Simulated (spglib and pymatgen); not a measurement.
**Nd(SiPd)₂: one structure**

A powder of Nd(SiPd)2 is tetragonal.

Simulated powder pattern, Co Kα, λ = 1.79026 Å (kinematic, ideal powder, no thermal factors, no anomalous dispersion; the 18 strongest lines at most, above 1 %, up to 2θ = 90°):

```
2θ (°)  I/Imax (%)
------  ----------
20.76          5.8
26.64           22
40.18           25
40.96          100
42.24           16
50.19           36
54.88          1.5
55.91          5.0
57.72          5.8
59.71          8.9
66.16           12
67.63           16
73.71           12
76.36           15
81.69          7.6
87.45          2.9
87.96           23
88.81          8.0
```

Index the lines and give the lattice centring and cell parameters.

Centring I, a = 4.221 Å, b = 4.221 Å, c = 9.937 Å, α = 90.00°, β = 90.00°, γ = 90.00°. Lines: 20.76° (002), 26.64° (101), 40.18° (103), 40.96° (112), 42.24° (004), 50.19° (200), 54.88° (202), 55.91° (114), 57.72° (211), 59.71° (105), 66.16° (213), 67.63° (204), 73.71° (220), 76.36° (116), 81.69° (215), 87.45° (303), 87.96° (312), 88.81° (224). The structure behind the pattern has space group I4/mmm (No. 139); the lines alone need not fix it.

Coordinates from mp-4323 of the Materials Project (computed, not measured). Analysis: spglib and pymatgen, 0.01 Å.
